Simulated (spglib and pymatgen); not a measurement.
## Zr5ZnPb3: one structure

```
Zr5ZnPb3
1.0
    8.78242     0.00000     0.00000
   -4.39121     7.60580     0.00000
    0.00000     0.00000     5.93809
Zr Zn Pb
10 2 6
Direct
  0.66667   0.33333   0.50000
  0.33333   0.66667   0.50000
  0.33333   0.66667   0.00000
  0.66667   0.33333   0.00000
  0.00000   0.73590   0.75000
  0.00000   0.26410   0.25000
  0.26410   0.00000   0.25000
  0.73590   0.00000   0.75000
  0.26410   0.26410   0.75000
  0.73590   0.73590   0.25000
  0.00000   0.00000   0.50000
  0.00000   0.00000   0.00000
  0.00000   0.38532   0.75000
  0.00000   0.61468   0.25000
  0.61468   0.00000   0.25000
  0.38532   0.00000   0.75000
  0.61468   0.61468   0.75000
  0.38532   0.38532   0.25000
```

### Question
Give the reciprocal lattice vectors (with 2π) and the volume of the Brillouin zone.

### Answer
rows in 1/Å:
```
0.7154  0.4131  0.0000
0.0000  0.8261  0.0000
0.0000  0.0000  1.0581
```

Zone volume 0.6254 Å⁻³.

### Question
Reduce the Γ-centred 5×5×6 Monkhorst–Pack mesh by symmetry and time reversal: how many points are left?

### Answer
20 of 150.

### Question
Give a standard band path and its points in this reciprocal basis.

### Answer
One answer among several that fit: the path of Hinuma et al. (seekpath, lattice type hP2): Γ–M, M–K, K–Γ, Γ–A, A–L, L–H, H–A, L–M, H–K.

```csv
point,k1,k2,k3
Γ,0.0000,0.0000,0.0000
M,0.5000,0.0000,0.0000
K,0.3333,0.3333,0.0000
A,0.0000,0.0000,0.5000
L,0.5000,0.0000,0.5000
H,0.3333,0.3333,0.5000
```

Structure: Materials Project mp-696132, relaxed with DFT. Worked out with spglib and pymatgen to 0.01 Å.
